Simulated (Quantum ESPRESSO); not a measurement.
Quantum ESPRESSO run on a (111) slab of HfO2 (cut from a parent of space group no. 225; 6 atoms in the cell): self-consistent single point.

Method of the run: PBE, PseudoDojo standard norm-conserving (PBE) pseudopotentials (plane waves; Quantum ESPRESSO).

The change in words: vacuum of 5 angstrom (first run: 14 Å). Reference geometry:
```
CELL_PARAMETERS angstrom
      3.58133     0.00000     0.00000
      1.79066     3.10152     0.00000
      0.00000     0.00000    18.38619
ATOMIC_POSITIONS crystal
  Hf 0.66667 0.66667 0.42048
  Hf 0.00000 0.00000 0.57952
  O  0.33333 0.33333 0.38072
  O  0.00000 0.00000 0.46024
  O  0.66667 0.66667 0.53976
  O  0.33333 0.33333 0.61928
```

Reference input (self-consistent single point, DFT, PBE, plane waves, PseudoDojo standard norm-conserving (PBE) pseudopotentials): ecutwfc = 85 Ry; occupations = smearing; smearing = fd; degauss = 0.00147 Ry; potentials = {Hf: Hf.upf, O: O.upf}; K_POINTS = automatic 4 4 1 0 0 0; conv_thr = 1e-09 Ry; mixing_beta = 0.4. This run's input differs from it in these lines:

```diff
@@ -24,8 +24,8 @@
 ATOMIC_POSITIONS crystal
-Hf    0.6666666667    0.6666666667    0.4204780000
-Hf    0.0000000000    0.0000000000    0.5795160000
-O     0.3333333333    0.3333333333    0.3807200000
-O     0.0000000000    0.0000000000    0.4602360000
-O     0.6666666667    0.6666666667    0.5397580000
-O     0.3333333333    0.3333333333    0.6192800000
+Hf    0.6666666667    0.6666666667    0.3442280000
+Hf    0.0000000000    0.0000000000    0.6557600000
+O     0.3333333333    0.3333333333    0.2663480000
+O     0.0000000000    0.0000000000    0.4221080000
+O     0.6666666667    0.6666666667    0.5778800000
+O     0.3333333333    0.3333333333    0.7336520000
 K_POINTS automatic
@@ -35,3 +35,3 @@
    3.3838624904     5.8610217593     0.0000000000
-   0.0000000000     0.0000000000    34.7448673548
+   0.0000000000     0.0000000000    17.7373662482
```

Log, with long lists cut:

```
     Self-consistent Calculation

     iteration #  1     ecut=    85.00 Ry     beta= 0.40

     total energy              =    -358.04900434 Ry
     estimated scf accuracy    <       2.51422560 Ry

     iteration #  2     ecut=    85.00 Ry     beta= 0.40

     total energy              =    -358.70024041 Ry
     estimated scf accuracy    <       0.13932634 Ry

     iteration #  3     ecut=    85.00 Ry     beta= 0.40

     total energy              =    -358.72148247 Ry
     estimated scf accuracy    <       0.04921509 Ry

   [... 8 blocks of this kind left out ...]

     iteration # 12     ecut=    85.00 Ry     beta= 0.40

     total energy              =    -358.73074680 Ry
     estimated scf accuracy    <       0.00000002 Ry

     iteration # 13     ecut=    85.00 Ry     beta= 0.40
     End of self-consistent calculation

     the Fermi energy is     7.0093 ev

!    total energy              =    -358.73074681 Ry
     estimated scf accuracy    <          4.0E-10 Ry
     smearing contrib. (-TS)   =       0.00000000 Ry
     internal energy E=F+TS    =    -358.73074681 Ry

     convergence has been achieved in  13 iterations

     Forces acting on atoms (cartesian axes, Ry/au):

     atom    1 type  1   force =     0.00000000    0.00000000    0.04357242
     atom    2 type  1   force =     0.00000000    0.00000000   -0.04354681
     atom    3 type  2   force =     0.00000000    0.00000000   -0.02681576
     atom    4 type  2   force =     0.00000000    0.00000000    0.02966882
     atom    5 type  2   force =     0.00000000    0.00000000   -0.02965699
     atom    6 type  2   force =     0.00000000    0.00000000    0.02677832

     Total force =     0.083611     Total SCF correction =     0.000028

          total   stress  (Ry/bohr**3)                   (kbar)     P=      -75.05
  -0.00069173  -0.00000000   0.00000000         -101.76       -0.00        0.00
  -0.00000000  -0.00069173   0.00000000           -0.00     -101.76        0.00
   0.00000000   0.00000000  -0.00014707            0.00        0.00      -21.64

   JOB DONE.
```

The run converged in 13 iterations. Against the reference run the free energy stays essentially unchanged (within 1 meV/atom), the largest force hardly changes (1.130 to 1.120 eV/Å) and the gap on the mesh goes from 4.456 to 4.298 eV.

The starting cell has typed, rounded lattice constants, without a prior relaxation at this level. The slab is cut from that crystal, and its faces are unrelaxed. Its lattice was rescaled by up to half a per cent. Spin-orbit coupling is off. Spin polarisation is off, though cut faces can carry moments; a gap of a slab can lie between surface states. Forces in this geometry exceed 1 eV/Å.
